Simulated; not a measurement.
# Band edges and screening of 1T-MSe₂ layers

How do lattice constant, gap, band edges against the vacuum and out-of-plane screening change with the metal?

**Method.** Plane waves with PAW datasets (the program's set soft_2), PBE with D3(BJ) or D4 dispersion as listed, spin-polarised where a moment is listed. Cell and atoms are relaxed, then single points with 18 Å of vacuum and a dipole correction give the bands along the symmetry path and the vacuum levels; the slope of the dipole p over the fields up to 0.1 V/Å along the normal (atoms held, so electronic screening alone; stronger fields, where run, are left out of the fit) is quoted as p/(ε₀AE), the thickness of a perfect conductor with the same dipole.

What came out:

```
   layer  upper / lower face  dispersion  moment (μB a cell)  a (Å)  gap (eV)  ionisation energy (eV)  affinity (eV)  work function (eV)  vacuum step (eV)  outer atoms apart (Å)  equivalent conductor (Å)
 1T-VSe2             Se / Se          D3                 0.5   3.29      none                       -              -                4.93              0.00                   3.18                      5.47
1T-CrSe2             Se / Se          D3                 2.2   3.41      none                       -              -                5.42              0.00                   3.00                      5.28
1T-MnSe2             Se / Se          D3                 2.7   3.41      none                       -              -                5.04              0.00                   2.92                      5.26
1T-SiSe2             Se / Se          D3                   -   3.47      0.45                    5.55           5.11                   -              0.00                   2.87                      5.10
1T-NiSe2             Se / Se          D3                   -   3.49      0.09                    4.89           4.80                   -              0.00                   2.52                      4.96
1T-GeSe2             Se / Se          D3                   -   3.59      none                       -              -                5.53              0.00                   3.04                      5.29
1T-PtSe2             Se / Se          D3                   -   3.71      1.36                    5.65           4.29                   -              0.00                   2.65                      4.94
1T-ZrSe2             Se / Se          D3                   -   3.75      0.38                    5.52           5.14                   -              0.00                   3.19                      5.27
1T-SnSe2             Se / Se          D3                   -   3.83      0.77                    5.96           5.19                   -              0.00                   3.20                      5.31
1T-PbSe2             Se / Se          D3                   -   3.95      0.09                    5.92           5.83                   -              0.00                   3.37                      5.51
```

What this shows: The rows are sorted by lattice constant, from 3.29 Å (1T-VSe2) to 3.95 Å (1T-PbSe2). 6 of the 10 layers have a gap over 0.05 eV, from 0.09 eV (1T-NiSe2) to 1.36 eV (1T-PtSe2). The equivalent conductor thickness less the distance between the outer atoms runs from +2.1 to +2.4 Å. The gap shows no steady trend with the lattice constant. The ionisation energy rises loosely with it (correlation 0.77). Ionisation energies run from 4.89 eV (1T-NiSe2) to 5.96 eV (1T-SnSe2). The work functions of the gapless layers run from 4.93 eV (1T-VSe2) to 5.53 eV (1T-GeSe2). 1T-VSe2, 1T-CrSe2 and 1T-MnSe2 keep a moment.

**Limits.** PBE gaps usually lie under quasiparticle gaps, and spin-orbit coupling and excitons are left out. The layers are built from prototypes, and no phonons were run to test their stability; OH-capped layers and open-shell layers run without spin are not listed. In the rows with elements from Sb on, spin-orbit coupling can change gaps by tenths of an eV. Spin-polarised layers come from one ferromagnetic start in the smallest cell, without a Hubbard term, so a missing gap can be the functional's fault. The table is a selection: not every member that was run is listed.

Wall times in the study that this comes from, which may hold more runs than are used here (3 atoms, cutoff 420 eV), on shared hosts:

| run | level | formula | k-mesh | hardware | runs | wall time |
| --- | --- | --- | --- | --- | --- | --- |
| cell relaxation | PBE-D3(BJ), spin-polarised | VSe2 | 12×12×1 | 2 threads of Intel Xeon 6975P-C (Granite Rapids) | 1 | 54 s |
| SCF, bands and DOS | PBE-D3(BJ), spin-polarised | VSe2 | 18×18×1 | 2 threads of Intel Xeon 6975P-C (Granite Rapids) | 1 | 19 s |
| SCF and bands | PBE-D3(BJ), spin-polarised | VSe2 | 18×18×1 | 2 threads of Intel Xeon 6975P-C (Granite Rapids) | 2 | 17 to 18 s each |
| cell relaxation | PBE-D3(BJ), spin-polarised | CrSe2 | 12×12×1 | 2 threads of Arm Neoverse V1 | 1 | 2 min |
| SCF, bands and DOS | PBE-D3(BJ), spin-polarised | CrSe2 | 18×18×1 | 2 threads of Arm Neoverse V1 | 1 | 42 s |
| SCF and bands | PBE-D3(BJ), spin-polarised | CrSe2 | 18×18×1 | 2 threads of Arm Neoverse V1 | 2 | 41 s each |
| cell relaxation | PBE-D3(BJ), spin-polarised | MnSe2 | 12×12×1 | 2 threads of Intel Xeon Platinum 8488C (Sapphire Rapids) | 1 | 97 s |
| SCF, bands and DOS | PBE-D3(BJ), spin-polarised | MnSe2 | 18×18×1 | 2 threads of Intel Xeon Platinum 8488C (Sapphire Rapids) | 1 | 28 s |
| SCF and bands | PBE-D3(BJ), spin-polarised | MnSe2 | 18×18×1 | 2 threads of Intel Xeon Platinum 8488C (Sapphire Rapids) | 2 | 29 s each |
| cell relaxation | PBE-D3(BJ) | various | 12×12×1 | 2 threads of Arm Neoverse V2 | 4 | 31 to 60 s each |
| SCF, bands and DOS | PBE-D3(BJ) | various | 12×12×1 to 18×18×1 | 2 threads of Arm Neoverse V2 | 4 | 10 to 29 s each |
| SCF and bands | PBE-D3(BJ) | various | 12×12×1 to 18×18×1 | 2 threads of Arm Neoverse V2 | 8 | 11 to 29 s each |
| cell relaxation | PBE-D3(BJ) | NiSe2 | 12×12×1 | 2 threads of Intel Xeon Platinum 8375C at 2.90GHz (Ice Lake) | 1 | 26 s |
| SCF, bands and DOS | PBE-D3(BJ) | NiSe2 | 18×18×1 | 2 threads of Intel Xeon Platinum 8375C at 2.90GHz (Ice Lake) | 1 | 14 s |
| SCF and bands | PBE-D3(BJ) | NiSe2 | 18×18×1 | 2 threads of Intel Xeon Platinum 8375C at 2.90GHz (Ice Lake) | 2 | 14 s each |
| cell relaxation | PBE-D3(BJ) | GeSe2 | 12×12×1 | 2 threads of AMD EPYC 7R43 (Zen 3) | 1 | 38 s |
| SCF, bands and DOS | PBE-D3(BJ) | GeSe2 | 18×18×1 | 2 threads of AMD EPYC 7R43 (Zen 3) | 1 | 13 s |
| SCF and bands | PBE-D3(BJ) | GeSe2 | 18×18×1 | 2 threads of AMD EPYC 7R43 (Zen 3) | 2 | 14 s each |
| cell relaxation | PBE-D3(BJ) | SnSe2 | 12×12×1 | 2 threads of Intel Xeon Platinum 8488C (Sapphire Rapids) | 1 | 53 s |
| SCF, bands and DOS | PBE-D3(BJ) | SnSe2 | 12×12×1 | 2 threads of Intel Xeon Platinum 8488C (Sapphire Rapids) | 1 | 9.8 s |
| SCF and bands | PBE-D3(BJ) | SnSe2 | 12×12×1 | 2 threads of Intel Xeon Platinum 8488C (Sapphire Rapids) | 2 | 10 s each |

[Logs are printed without paths, hosts, clocks, repeated set-up lines and the standing remarks that a program may print on its own settings, such as how far it seeks lower states.]
